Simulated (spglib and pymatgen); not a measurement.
NdAlCu$_{4}$: hexagonal, a = 5.3383 Å, b = 5.3383 Å, c = 4.0548 Å, α = 90.00°, β = 90.00°, γ = 120.00°.

Compute d for (3 -1 -2) and (-1 2 -1) and their interplanar angle.

d(3 -1 -2) = 1.324 Å, d(-1 2 -1) = 2.229 Å, angle between normals 81.3°; both lie in the zone [111].

Give the spacings of the planes (1 -2 2) and (120) and the angle between them.

d(1 -2 2) = 1.614 Å, d(120) = 1.747 Å, angle between normals 113.3°; both lie in the zone [-2 1 2].

Compute d for (0 3 -2) and (010) and their interplanar angle.

d(0 3 -2) = 1.227 Å, d(010) = 4.623 Å, angle between normals 37.2°; both lie in the zone [100].

Coordinates from mp-1220197 of the Materials Project (computed, not measured). Analysis: spglib and pymatgen, 0.01 Å.
